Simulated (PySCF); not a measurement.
Gas-phase reaction: GaH3 + CH3CN + 2 NH3 = Ga(CH3)2NH2 + 2 NH2

Computed with PySCF and rigid-rotor harmonic-oscillator thermochemistry at 1 bar. † marks an energy on the PBE0/def2-TZVP geometry and frequencies; other levels use their own. MP2 freezes the core. 6-31G* has spherical d functions here. Open shells (unrestricted): NH2 (multiplicity 2); the rest are closed-shell singlets. B3LYP is the form with VWN-RPA correlation. Ga: all electrons, no relativistic terms. Methyl groups turn as free rotors in Ga(CH3)2NH2. GaH3, Ga(CH3)2NH2: computed as isolated molecules; such fragments, hydroxides, amides, oligomers or adducts are transient or little studied in the gas. MP2 isn't extrapolated to the basis-set limit; its ΔH°(298 K) is 214.8 kJ in def2-SVP and 201.6 kJ in def2-TZVPP. The harmonic model lacks anharmonicity and excited electronic states, which grow with temperature; levels with a mode under 35 cm⁻¹ are left out.

ΔH° and ΔS° at 298 K: B3LYP/6-31G* 188 kJ, -98 J/K; MP2/def2-SVP† 215 kJ, -100 J/K; MP2/def2-TZVPP† 202 kJ, -100 J/K; PBE0/def2-SVP† 162 kJ, -100 J/K; LDA/def2-TZVP† 214 kJ, -100 J/K; ωB97X-V/def2-TZVP† 179 kJ, -100 J/K.

Q: With the heat capacities included, give log10 K (1 bar) at 500, 800, 1000, 1600, 2500 K from B3LYP/6-31G*, MP2/def2-SVP†, MP2/def2-TZVPP†, PBE0/def2-SVP†, LDA/def2-TZVP†, ωB97X-V/def2-TZVP†.

A: 
```tsv
T (K)	B3LYP/6-31G*	MP2/def2-SVP†	MP2/def2-TZVPP†	PBE0/def2-SVP†	LDA/def2-TZVP†	ωB97X-V/def2-TZVP†
500	-24.7	-27.6	-26.2	-22.1	-27.5	-23.9
800	-17.1	-19.0	-18.1	-15.6	-18.9	-16.7
1000	-14.5	-16.1	-15.4	-13.3	-16.0	-14.2
1600	-10.6	-11.6	-11.2	-9.9	-11.6	-10.5
2500	-8.2	-8.9	-8.7	-7.8	-8.9	-8.2
```
